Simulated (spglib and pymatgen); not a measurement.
# Sb₇Mo₃: one structure

Space group Im-3m (No. 229); a = b = c = 9.621 Å, α = β = γ = 90.00°

```json
[
 {"atom": "Sb", "site": "12d", "symmetry": "-4m.2", "x": "0.0000", "y": "0.2500", "z": "0.5000"},
 {"atom": "Sb", "site": "16f", "symmetry": ".3m", "x": "0.1605", "y": "0.1605", "z": "0.1605"},
 {"atom": "Mo", "site": "12e", "symmetry": "4m.m", "x": "0.0000", "y": "0.0000", "z": "0.3415"}
]
```

Problem. Which reflections appear in the electron diffraction pattern down [211]?

Solution. one of each Friedel pair, out to 0.59 1/Å (kinematic intensities, thin crystal, no double diffraction; above 0.5 % of the strongest):

| hkl | g (1/Å) | d (Å) | I (%) |
|---|---|---|---|
| 2 -2 -2 | 0.360 | 2.777 | 87 |
| 2 -1 -3 | 0.389 | 2.571 | 15 |
| 2 -3 -1 | 0.389 | 2.571 | 15 |
| 0 3 -3 | 0.441 | 2.268 | 100 |
| 2 0 -4 | 0.465 | 2.151 | 12 |
| 2 -4 0 | 0.465 | 2.151 | 12 |
| 0 4 -4 | 0.588 | 1.701 | 34 |

Coordinates from mp-1521 of the Materials Project (computed, not measured). Analysis: spglib and pymatgen, 0.01 Å.
